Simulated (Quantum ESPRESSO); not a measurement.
# Al2Se2, 1 layer: a series in biaxial strain, part 7 of 8

Aim: how the results for Al2Se2, 1 layer change with biaxial strain.

Quantum ESPRESSO 7.5; plane-wave DFT, PBE, GBRV ultrasoft pseudopotentials.

So far. Step 7 (Relaxing the ions, -3 %): The relaxation lowers the energy by 6 meV an atom. Step 9 (Relaxation with pw.x, 3 %): The relaxation lowers the energy by 5 meV an atom.

**11. Relaxation with pw.x, 4 %**

m8.relax.in reads:

```
&control
  prefix = 'm8.relax'
  outdir = './out'
  pseudo_dir = './pseudo'
  nstep = 40
  forc_conv_thr = 0.0003
  calculation = 'relax'
  tstress = .true.
/
&system
  ibrav = 0
  nat = 4
  ntyp = 2
  ecutwfc = 50
  ecutrho = 250
  occupations = 'smearing'
  smearing = 'fd'
  degauss = 0.002
/
&electrons
  conv_thr = 1e-09
  mixing_beta = 0.4
  electron_maxstep = 120
  mixing_mode = 'plain'
/
&ions
/
ATOMIC_SPECIES
  Se  78.9710  se_pbe_v1.uspp.F.UPF
  Al  26.9815  al_pbe_v1.uspp.F.UPF
CELL_PARAMETERS angstrom
  3.92657625880000 0.00000000000000 0.00000000000000
  -1.96328812888000 3.40051478936000 0.00000000000000
  0.00000000000000 0.00000000000000 19.54041475200000
ATOMIC_POSITIONS crystal
  Se  0.333333333300 0.666666666700 0.374237673200
  Al  0.000000000000 0.000000000000 0.433912124600
  Al  0.000000000000 0.000000000000 0.566087875400
  Se  0.333333333300 0.666666666700 0.625762326800
K_POINTS automatic
  12 12 1 0 0 0
```

On the command line:

```sh
OMP_NUM_THREADS=1 mpirun -n 4 pw.x -nk 4 -in m8.relax.in > m8.relax.out
```

What it wrote:

```text
[banner, memory and clock lines left out]
Program PWSCF v.7.5 starts
[...]
Message from routine setup:
[...]
number of electrons       =        18.00
     number of Kohn-Sham states=           13
     kinetic-energy cutoff     =      50.0000  Ry
     charge density cutoff     =     250.0000  Ry
[...]
number of k points=    19  Fermi-Dirac smearing, width (Ry)=  0.0020
[...]
Dense  grid:   117791 G-vectors     FFT dimensions: (  40,  40, 192)
[...]
negative rho (up, down):  1.054E-04 0.000E+00
     Starting wfcs are   16 randomized atomic wfcs
[...]
negative rho (up, down):  5.001E-05 0.000E+00
[...]
estimated scf accuracy    <       0.10193107 Ry
[...]
negative rho (up, down):  8.331E-05 0.000E+00
[...]
estimated scf accuracy    <       0.02761107 Ry
[...]
negative rho (up, down):  1.163E-04 0.000E+00
[...]
estimated scf accuracy    <       0.00978354 Ry
[...]
negative rho (up, down):  1.413E-04 0.000E+00
[...]
estimated scf accuracy    <       0.00078877 Ry
[...]
negative rho (up, down):  1.553E-04 0.000E+00
[...]
estimated scf accuracy    <       0.00014568 Ry
[...]
negative rho (up, down):  1.629E-04 0.000E+00
[...]
estimated scf accuracy    <       0.00001916 Ry
[...]
negative rho (up, down):  1.672E-04 0.000E+00
[...]
estimated scf accuracy    <       0.00000157 Ry
[...]
negative rho (up, down):  1.698E-04 0.000E+00
[...]
estimated scf accuracy    <       0.00000003 Ry
[...]
negative rho (up, down):  1.714E-04 0.000E+00
[...]
estimated scf accuracy    <       0.00000004 Ry
[...]
negative rho (up, down):  1.739E-04 0.000E+00
[...]
the Fermi energy is    -1.0166 ev
!    total energy              =    -100.82122281 Ry
     estimated scf accuracy    <          3.9E-10 Ry
     smearing contrib. (-TS)   =      -0.00000000 Ry
     internal energy E=F+TS    =    -100.82122281 Ry
[...]
one-electron contribution =    -191.80715076 Ry
     hartree contribution      =      99.79247947 Ry
     xc contribution           =     -67.77409831 Ry
     ewald contribution        =      58.96754680 Ry
     convergence has been achieved in  10 iterations
     negative rho (up, down):  1.739E-04 0.000E+00
[...]
Total force =     0.034195     Total SCF correction =     0.000007
[...]
negative rho (up, down):  1.739E-04 0.000E+00
[...]
negative rho (up, down):  1.721E-04 0.000E+00
[...]
negative rho (up, down):  1.679E-04 0.000E+00
[...]
estimated scf accuracy    <       0.00004564 Ry
[...]
negative rho (up, down):  1.665E-04 0.000E+00
[...]
estimated scf accuracy    <       0.00001443 Ry
[...]
negative rho (up, down):  1.670E-04 0.000E+00
[...]
estimated scf accuracy    <       0.00000321 Ry
[...]
negative rho (up, down):  1.673E-04 0.000E+00
[...]
estimated scf accuracy    <       0.00000021 Ry
[...]
negative rho (up, down):  1.671E-04 0.000E+00
[...]
estimated scf accuracy    <          8.5E-09 Ry
[...]
negative rho (up, down):  1.671E-04 0.000E+00
[...]
estimated scf accuracy    <          1.1E-09 Ry
[...]
negative rho (up, down):  1.670E-04 0.000E+00
[...]
the Fermi energy is    -1.0171 ev
!    total energy              =    -100.82217670 Ry
     estimated scf accuracy    <          4.4E-10 Ry
     smearing contrib. (-TS)   =      -0.00000000 Ry
     internal energy E=F+TS    =    -100.82217670 Ry
[...]
one-electron contribution =    -192.42089374 Ry
     hartree contribution      =     100.09557975 Ry
     xc contribution           =     -67.78348851 Ry
     ewald contribution        =      59.28662580 Ry
     convergence has been achieved in   7 iterations
     negative rho (up, down):  1.670E-04 0.000E+00
[...]
Total force =     0.022034     Total SCF correction =     0.000057
[...]
negative rho (up, down):  1.670E-04 0.000E+00
[...]
negative rho (up, down):  1.673E-04 0.000E+00
[...]
negative rho (up, down):  1.613E-04 0.000E+00
[...]
estimated scf accuracy    <       0.00004388 Ry
[...]
negative rho (up, down):  1.592E-04 0.000E+00
[...]
estimated scf accuracy    <       0.00001354 Ry
[...]
negative rho (up, down):  1.598E-04 0.000E+00
[...]
estimated scf accuracy    <       0.00000292 Ry
[...]
negative rho (up, down):  1.614E-04 0.000E+00
[...]
estimated scf accuracy    <       0.00000019 Ry
[...]
negative rho (up, down):  1.617E-04 0.000E+00
[...]
estimated scf accuracy    <          8.1E-09 Ry
[...]
negative rho (up, down):  1.618E-04 0.000E+00
[...]
estimated scf accuracy    <          1.5E-09 Ry
[...]
negative rho (up, down):  1.618E-04 0.000E+00
[...]
estimated scf accuracy    <          6.2E-10 Ry
[...]
negative rho (up, down):  1.618E-04 0.000E+00
[...]
the Fermi energy is    -1.0168 ev
!    total energy              =    -100.82273099 Ry
     estimated scf accuracy    <          3.6E-11 Ry
     smearing contrib. (-TS)   =      -0.00000000 Ry
     internal energy E=F+TS    =    -100.82273099 Ry
[...]
one-electron contribution =    -193.13791995 Ry
     hartree contribution      =     100.45078646 Ry
     xc contribution           =     -67.79304945 Ry
     ewald contribution        =      59.65745195 Ry
     convergence has been achieved in   8 iterations
     negative rho (up, down):  1.618E-04 0.000E+00
[...]
Total force =     0.012897     Total SCF correction =     0.000013
[...]
negative rho (up, down):  1.618E-04 0.000E+00
[...]
negative rho (up, down):  1.701E-04 0.000E+00
[...]
negative rho (up, down):  1.600E-04 0.000E+00
[...]
estimated scf accuracy    <       0.00007936 Ry
[...]
negative rho (up, down):  1.573E-04 0.000E+00
[...]
estimated scf accuracy    <       0.00002611 Ry
[...]
negative rho (up, down):  1.576E-04 0.000E+00
[...]
estimated scf accuracy    <       0.00000411 Ry
[...]
negative rho (up, down):  1.590E-04 0.000E+00
[...]
estimated scf accuracy    <       0.00000023 Ry
[...]
negative rho (up, down):  1.594E-04 0.000E+00
[...]
estimated scf accuracy    <       0.00000001 Ry
[...]
negative rho (up, down):  1.596E-04 0.000E+00
[...]
estimated scf accuracy    <          6.4E-10 Ry
[...]
negative rho (up, down):  1.598E-04 0.000E+00
[...]
estimated scf accuracy    <          5.6E-11 Ry
[...]
negative rho (up, down):  1.601E-04 0.000E+00
[...]
the Fermi energy is    -0.9914 ev
!    total energy              =    -100.82306335 Ry
[...]
estimated scf accuracy    <       0.00001259 Ry
[...]
negative rho (up, down):  1.606E-04 0.000E+00
[...]
estimated scf accuracy    <       0.00000471 Ry
[...]
negative rho (up, down):  1.607E-04 0.000E+00
[...]
estimated scf accuracy    <       0.00000062 Ry
[...]
negative rho (up, down):  1.609E-04 0.000E+00
[...]
estimated scf accuracy    <       0.00000005 Ry
[...]
negative rho (up, down):  1.610E-04 0.000E+00
[...]
estimated scf accuracy    <          9.0E-09 Ry
[...]
negative rho (up, down):  1.611E-04 0.000E+00
[...]
estimated scf accuracy    <          2.3E-10 Ry
[...]
negative rho (up, down):  1.612E-04 0.000E+00
[...]
estimated scf accuracy    <          1.4E-10 Ry
[...]
negative rho (up, down):  1.613E-04 0.000E+00
[...]
the Fermi energy is    -0.9773 ev
!    total energy              =    -100.82318217 Ry
     estimated scf accuracy    <          8.0E-12 Ry
     smearing contrib. (-TS)   =      -0.00000000 Ry
     internal energy E=F+TS    =    -100.82318217 Ry
[...]
one-electron contribution =    -194.87959115 Ry
     hartree contribution      =     101.31632788 Ry
     xc contribution           =     -67.81131620 Ry
     ewald contribution        =      60.55139730 Ry
     convergence has been achieved in   8 iterations
     negative rho (up, down):  1.613E-04 0.000E+00
[...]
Total force =     0.010150     Total SCF correction =     0.000006
[...]
negative rho (up, down):  1.613E-04 0.000E+00
[...]
negative rho (up, down):  1.675E-04 0.000E+00
[...]
negative rho (up, down):  1.648E-04 0.000E+00
[...]
estimated scf accuracy    <       0.00001343 Ry
[...]
negative rho (up, down):  1.646E-04 0.000E+00
[...]
estimated scf accuracy    <       0.00000512 Ry
[...]
negative rho (up, down):  1.638E-04 0.000E+00
[...]
estimated scf accuracy    <       0.00000083 Ry
[...]
negative rho (up, down):  1.640E-04 0.000E+00
[...]
estimated scf accuracy    <       0.00000005 Ry
[...]
negative rho (up, down):  1.643E-04 0.000E+00
[...]
estimated scf accuracy    <          8.7E-09 Ry
[...]
negative rho (up, down):  1.645E-04 0.000E+00
[...]
estimated scf accuracy    <          2.5E-10 Ry
[...]
negative rho (up, down):  1.646E-04 0.000E+00
[...]
estimated scf accuracy    <          1.6E-10 Ry
[...]
negative rho (up, down):  1.648E-04 0.000E+00
[...]
the Fermi energy is    -0.9618 ev
!    total energy              =    -100.82332797 Ry
     estimated scf accuracy    <          3.7E-12 Ry
     smearing contrib. (-TS)   =      -0.00000000 Ry
     internal energy E=F+TS    =    -100.82332797 Ry
[...]
one-electron contribution =    -195.57376298 Ry
     hartree contribution      =     101.66252171 Ry
     xc contribution           =     -67.81645507 Ry
     ewald contribution        =      60.90436837 Ry
     convergence has been achieved in   8 iterations
     negative rho (up, down):  1.648E-04 0.000E+00
[...]
Total force =     0.009239     Total SCF correction =     0.000003
[...]
negative rho (up, down):  1.648E-04 0.000E+00
[...]
negative rho (up, down):  1.840E-04 0.000E+00
[...]
negative rho (up, down):  1.752E-04 0.000E+00
[...]
estimated scf accuracy    <       0.00002128 Ry
[...]
negative rho (up, down):  1.726E-04 0.000E+00
[...]
estimated scf accuracy    <       0.00000519 Ry
[...]
negative rho (up, down):  1.698E-04 0.000E+00
[...]
estimated scf accuracy    <       0.00000212 Ry
[...]
negative rho (up, down):  1.708E-04 0.000E+00
[...]
estimated scf accuracy    <       0.00000013 Ry
[...]
negative rho (up, down):  1.715E-04 0.000E+00
[...]
estimated scf accuracy    <       0.00000001 Ry
[...]
negative rho (up, down):  1.720E-04 0.000E+00
[...]
estimated scf accuracy    <          1.1E-09 Ry
[...]
negative rho (up, down):  1.723E-04 0.000E+00
[...]
estimated scf accuracy    <          3.5E-10 Ry
[...]
negative rho (up, down):  1.725E-04 0.000E+00
[...]
estimated scf accuracy    <          5.1E-11 Ry
[...]
negative rho (up, down):  1.728E-04 0.000E+00
[...]
the Fermi energy is    -0.9385 ev
!    total energy              =    -100.82351399 Ry
     estimated scf accuracy    <          8.9E-13 Ry
     smearing contrib. (-TS)   =      -0.00000000 Ry
     internal energy E=F+TS    =    -100.82351399 Ry
[...]
one-electron contribution =    -196.65247835 Ry
     hartree contribution      =     102.20097357 Ry
     xc contribution           =     -67.82363019 Ry
     ewald contribution        =      61.45162097 Ry
     convergence has been achieved in   9 iterations
     negative rho (up, down):  1.728E-04 0.000E+00
[...]
Total force =     0.006091     Total SCF correction =     0.000002
[...]
negative rho (up, down):  1.728E-04 0.000E+00
[...]
negative rho (up, down):  1.870E-04 0.000E+00
[...]
negative rho (up, down):  1.792E-04 0.000E+00
[...]
estimated scf accuracy    <       0.00002017 Ry
[...]
negative rho (up, down):  1.783E-04 0.000E+00
[...]
estimated scf accuracy    <       0.00000543 Ry
[...]
negative rho (up, down):  1.773E-04 0.000E+00
[...]
estimated scf accuracy    <       0.00000230 Ry
[...]
negative rho (up, down):  1.784E-04 0.000E+00
[...]
estimated scf accuracy    <       0.00000008 Ry
[...]
negative rho (up, down):  1.793E-04 0.000E+00
[...]
estimated scf accuracy    <          5.2E-09 Ry
[...]
negative rho (up, down):  1.798E-04 0.000E+00
[...]
estimated scf accuracy    <          3.8E-09 Ry
[...]
negative rho (up, down):  1.801E-04 0.000E+00
[...]
estimated scf accuracy    <          2.7E-10 Ry
[...]
negative rho (up, down):  1.803E-04 0.000E+00
[...]
estimated scf accuracy    <          2.0E-11 Ry
[...]
negative rho (up, down):  1.806E-04 0.000E+00
[...]
the Fermi energy is    -0.9164 ev
!    total energy              =    -100.82359269 Ry
     estimated scf accuracy    <          5.4E-12 Ry
     smearing contrib. (-TS)   =      -0.00000000 Ry
     internal energy E=F+TS    =    -100.82359269 Ry
[...]
one-electron contribution =    -197.70614160 Ry
     hartree contribution      =     102.72735282 Ry
     xc contribution           =     -67.82989504 Ry
     ewald contribution        =      61.98509113 Ry
     convergence has been achieved in   9 iterations
     negative rho (up, down):  1.806E-04 0.000E+00
[...]
Total force =     0.001117     Total SCF correction =     0.000006
[...]
negative rho (up, down):  1.806E-04 0.000E+00
[...]
negative rho (up, down):  1.810E-04 0.000E+00
[...]
negative rho (up, down):  1.807E-04 0.000E+00
[...]
estimated scf accuracy    <       0.00000041 Ry
[...]
negative rho (up, down):  1.806E-04 0.000E+00
[...]
estimated scf accuracy    <       0.00000015 Ry
[...]
negative rho (up, down):  1.805E-04 0.000E+00
[...]
estimated scf accuracy    <       0.00000002 Ry
[...]
negative rho (up, down):  1.805E-04 0.000E+00
[...]
estimated scf accuracy    <          1.5E-09 Ry
[...]
negative rho (up, down):  1.804E-04 0.000E+00
[...]
estimated scf accuracy    <          3.0E-10 Ry
[...]
negative rho (up, down):  1.804E-04 0.000E+00
[...]
the Fermi energy is    -0.9188 ev
!    total energy              =    -100.82359450 Ry
     estimated scf accuracy    <          3.7E-12 Ry
     smearing contrib. (-TS)   =      -0.00000000 Ry
     internal energy E=F+TS    =    -100.82359450 Ry
[...]
one-electron contribution =    -197.60947097 Ry
     hartree contribution      =     102.67926251 Ry
     xc contribution           =     -67.82894934 Ry
     ewald contribution        =      61.93556331 Ry
     convergence has been achieved in   6 iterations
     negative rho (up, down):  1.804E-04 0.000E+00
[...]
Total force =     0.000444     Total SCF correction =     0.000002
[...]
negative rho (up, down):  1.804E-04 0.000E+00
[...]
```

Run time: 2.6 min. Hardware: 4 MPI ranks of Arm Neoverse V1, shared host; peak memory 0.85 GiB.

(Part 7 of 8 ends here.)

[Logs are printed without paths, hosts, clocks, repeated set-up lines and the standing remarks that a program may print on its own settings, such as how far it seeks lower states.]

[Hosts, paths, dates, database ids (printed as entryN), source tags and the programs' standing remarks are cut or masked in the printed files.]

[Maps of the electrostatic potential energy from the unnamed code leave out the sawtooth potential of an applied field or a dipole correction, so their vacuum need not be flat; planar profiles and work functions include it.]
